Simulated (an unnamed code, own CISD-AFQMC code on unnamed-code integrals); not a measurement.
HFGe, SMILES `[F][GeH]` (excited triplet) (charge 0, multiplicity 3). This triplet is an excited state, 1.89 eV above the relaxed singlet at the level composite: frozen-core CCSD(T) with HF/cc-pVQZ and the correlation energy extrapolated as X^-3 from cc-pVTZ and cc-pVQZ, plus CCSDT(Q) minus CCSD(T) in cc-pVDZ // PBE0-D3(BJ)/def2-TZVP (unnamed code).

Cartesian coordinates (Å):
SMILES: [F][GeH]
```xyz
3

F      1.4218    -0.2667     0.0000
Ge    -0.0893     0.6060     0.0000
H     -1.3325    -0.3393     0.0000
```
Charge 0, spin multiplicity 3.

Frozen-core energies in cc-pVDZ from the unnamed code at a geometry from PBE0-D3(BJ)/def2-TZVP; the HF reference has <S^2> = 2.01 and the T1 diagnostic is 0.015.

```tsv
level	energy (Ha)
HF	-2175.31252
MP2	-2175.57936
CCSD	-2175.59388
CCSD(T)	-2175.59986
```

Q: Estimate the energies of CCSDT, phaseless AFQMC, CISD trial (own CISD-AFQMC code on the unnamed code integrals; ±0.30 mHa) and CCSDT(Q), and give each level's difference from CCSDT(Q).

A: 
```tsv
level	energy (Ha)	difference from CCSDT(Q) (mHa)
MP2	-2175.57936	21.72
CCSD	-2175.59388	7.20
CCSD(T)	-2175.59986	1.22
CCSDT	-2175.60045	0.63
phaseless AFQMC, CISD trial (own CISD-AFQMC code on the unnamed code integrals; ±0.30 mHa)	-2175.60129	-0.21
CCSDT(Q)	-2175.60108	0.00
```
